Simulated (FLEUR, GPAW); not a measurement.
A GPAW input for a self-consistent single point of NaAlF4 (P1, 6 atoms in the cell) (DFT PBEsol, plane waves, GPAW PAW datasets PBEsol (made by gpaw-setup)):

```python
from ase import Atoms
from ase.units import GPa
from gpaw import GPAW, PW, FermiDirac

atoms = Atoms(['Na', 'Al', 'F', 'F', 'F', 'F'],
              cell=[[3.617880, 0.000000, 0.000000],
                    [0.000000, 3.617880, 0.000000],
                    [0.000000, 0.000000, 6.164090]],
              scaled_positions=[[0.003798, -0.002736, -0.003340],
                                [0.492849, 0.506381, 0.493360],
                                [0.500297, -0.000706, 0.497276],
                                [0.000985, 0.503518, 0.506750],
                                [0.501396, 0.509564, 0.213818],
                                [0.500675, 0.483980, 0.792135]],
              pbc=True)

calc = GPAW(mode=PW(900),
            xc='PBEsol',
            kpts={'size': (6, 6, 4), 'gamma': True},
            occupations=FermiDirac(0.0),
            nbands=-4,
            convergence={'bands': -2},
            symmetry={'symmorphic': False, 'tolerance': 0.0005},
            maxiter=120,
            txt='-')

atoms.calc = calc

energy = atoms.get_potential_energy()
print('Energy (eV):', round(energy, 6))
forces = atoms.get_forces()
print('Forces (eV/Ang):')
print(forces.round(5))
stress = atoms.get_stress()
print('Stress (GPa, Voigt):', (stress / GPa).round(4))
```

### Question
Translate this input to FLEUR.

### Answer
One input that does it (others would too):

Input of the input generator:

```
scf NaAlF4
&input film=f /
1.0000000000 0.0000000000 0.0000000000
0.0000000000 1.0000000000 0.0000000000
0.0000000000 0.0000000000 1.7037850896
6.8368023518
1.0 1.0 1.0

6
11 0.0037980000 -0.0027360000 -0.0033400000
13 0.4928490000 0.5063810000 0.4933600000
9 0.5002970000 -0.0007060000 0.4972760000
9 0.0009850000 0.5035180000 0.5067500000
9 0.5013960000 0.5095640000 0.2138180000
9 0.5006750000 0.4839800000 0.7921350000

&comp jspins=1 /
&exco xctyp='PBEs' /
&kpt div1=6 div2=6 div3=4 gamma=t /
&end /
```

```xml
<?xml version="1.0" encoding="UTF-8" standalone="no"?>
<fleurInput fleurInputVersion="0.39">
   <comment>
      scf NaAlF4                                                                                          
   </comment>
   <calculationSetup>
      <cutoffs Kmax="4.1" Gmax="12.3" GmaxXC="12.3" numbands="0"/>
      <scfLoop itmax="80" minDistance="0.00001" maxIterBroyd="99" imix="Anderson" alpha="0.05" precondParam="0.0" spinf="2.0"/>
      <coreElectrons ctail="T" frcor="F" kcrel="0" coretail_lmax="0"/>
      <xcFunctional name="PBEs" relativisticCorrections="F"/>
      <magnetism jspins="1"/>
      <soc l_soc="F" theta="0.0" phi="0.0" spav="F"/>
      <expertModes spex="0" secvar="F"/>
      <geometryOptimization l_f="T" forcealpha="1.0" forcemix="BFGS" epsdisp="0.00001" epsforce="0.00001"/>
      <ldaU l_linMix="F" mixParam="0.05" spinf="1.0"/>
   </calculationSetup>
   <cell>
      <bzIntegration valenceElectrons="40.0" mode="hist" fermiSmearingEnergy="0.0001">
         <kPointListSelection listName="default-1"/>
         <!-- k-points included here -->
         <xi:include xmlns:xi="http://www.w3.org/2001/XInclude" href="kpts.xml"> </xi:include>
      </bzIntegration>
      <!-- symmetry operations included here -->
      <xi:include xmlns:xi="http://www.w3.org/2001/XInclude" href="sym.xml"> </xi:include>
      <bulkLattice scale="1.0">
         <bravaisMatrix>
            <row-1>    6.8368023518000003     0.0000000000000000     0.0000000000000000</row-1>
            <row-2>    0.0000000000000000     6.8368023518000003     0.0000000000000000</row-2>
            <row-3>    0.0000000000000000     0.0000000000000000    11.6484419075390537</row-3>
         </bravaisMatrix>
      </bulkLattice>
   </cell>
   <atomSpecies>
      <species name="Sodium (Na)" element="Na" atomicNumber="11">
         <mtSphere radius="2.63" gridPoints="925" logIncrement="0.012"/>
         <atomicCutoffs lmax="10" lnonsphr="8"/>
         <electronConfig flipSpins="F">
            <coreConfig>(1s1/2)</coreConfig>
            <valenceConfig>(2s1/2) (2p1/2) (2p3/2) (3s1/2)</valenceConfig>
            <stateOccupation state="(3s1/2)" spinUp="0.5" spinDown="0.5"/>
         </electronConfig>
         <energyParameters s="3" p="3" d="3" f="4"/>
         <lo type="SCLO" l="0" n="2" eDeriv="0"/>
         <lo type="SCLO" l="1" n="2" eDeriv="0"/>
      </species>
      <species name="Aluminum (Al)" element="Al" atomicNumber="13">
         <mtSphere radius="1.67" gridPoints="589" logIncrement="0.019"/>
         <atomicCutoffs lmax="6" lnonsphr="4"/>
         <electronConfig flipSpins="F">
            <coreConfig>(1s1/2) (2s1/2) (2p1/2) (2p3/2)</coreConfig>
            <valenceConfig>(3s1/2) (3p1/2) (3p3/2)</valenceConfig>
            <stateOccupation state="(3p1/2)" spinUp="0.1666666666667" spinDown="0.1666666666667"/>
            <stateOccupation state="(3p3/2)" spinUp="0.3333333333333" spinDown="0.3333333333333"/>
         </electronConfig>
         <energyParameters s="3" p="3" d="3" f="4"/>
      </species>
      <species name="Fluorine (F)" element="F" atomicNumber="9">
         <mtSphere radius="1.44" gridPoints="509" logIncrement="0.021"/>
         <atomicCutoffs lmax="6" lnonsphr="4"/>
         <electronConfig flipSpins="F">
            <coreConfig>(1s1/2)</coreConfig>
            <valenceConfig>(2s1/2) (2p1/2) (2p3/2)</valenceConfig>
            <stateOccupation state="(2p1/2)" spinUp="0.8333333333333" spinDown="0.8333333333333"/>
            <stateOccupation state="(2p3/2)" spinUp="1.6666666666667" spinDown="1.6666666666667"/>
         </electronConfig>
         <energyParameters s="2" p="2" d="3" f="4"/>
      </species>
   </atomSpecies>
   <atomGroups>
      <atomGroup species="Sodium (Na)">
         <relPos label="                   1">.0037980000 -.0027360000 -.0033400000</relPos>
         <force calculate="T" relaxXYZ="TTT"/>
      </atomGroup>
      <atomGroup species="Aluminum (Al)">
         <relPos label="                   2">.4928490000 -.4936190000 .4933600000</relPos>
         <force calculate="T" relaxXYZ="TTT"/>
      </atomGroup>
      <atomGroup species="Fluorine (F)">
         <relPos label="                   3">-.4997030000 -.0007060000 .4972760000</relPos>
         <force calculate="T" relaxXYZ="TTT"/>
      </atomGroup>
      <atomGroup species="Fluorine (F)">
         <relPos label="                   4">.0009850000 -.4964820000 -.4932500000</relPos>
         <force calculate="T" relaxXYZ="TTT"/>
      </atomGroup>
      <atomGroup species="Fluorine (F)">
         <relPos label="                   5">-.4986040000 -.4904360000 .2138180000</relPos>
         <force calculate="T" relaxXYZ="TTT"/>
      </atomGroup>
      <atomGroup species="Fluorine (F)">
         <relPos label="                   6">-.4993250000 .4839800000 -.2078650000</relPos>
         <force calculate="T" relaxXYZ="TTT"/>
      </atomGroup>
   </atomGroups>
   <output dos="F" band="F" slice="F">
      <checks vchk="F" cdinf="F"/>
      <bandDOS minEnergy="-.5*Htr" maxEnergy="0.5*Htr" sigma="0.015" storeEVData="T"/>
      <vacuumDOS vacdos="F" integ="F" star="F" nstars="0" locx1="0.0" locy1="0.0" locx2="0.0" locy2="0.0" nstm="0" tworkf="0.0"/>
      <unfoldingBand unfoldBand="F" supercellX="1" supercellY="1" supercellZ="1"/>
      <plotting iplot="0" polar="F">
         <plot TwoD="T" vec1="  1.0  0.0  0.0" vec2="  0.0  1.0  0.0" vec3="  0.0  0.0  1.0" zero="  0.0  0.0  0.0" file="plot"/>
      </plotting>
      <chargeDensitySlicing numkpt="0" minEigenval="0.0" maxEigenval="0.0" nnne="0" pallst="F"/>
      <specialOutput eonly="F"/>
      <magneticCircularDichroism mcd="F" energyLo="-10.0" energyUp="0.0"/>
   </output>
  <!-- We include the file relax.xml here to enable relaxations (see documentation) -->
  <xi:include xmlns:xi="http://www.w3.org/2001/XInclude" href="relax.xml"> <xi:fallback/> </xi:include>
</fleurInput>
```

Basis, cutoffs, solver keys and any potentials are the target program's own. This input uses DFT, PBEsol, all-electron FLAPW (FLEUR), scalar-relativistic valence.

The starting cell comes from a database of computed structures (which also holds hypothetical and non-ambient phases and stackings), without a prior relaxation at this level. For this run, on top of that: atoms moved at random.
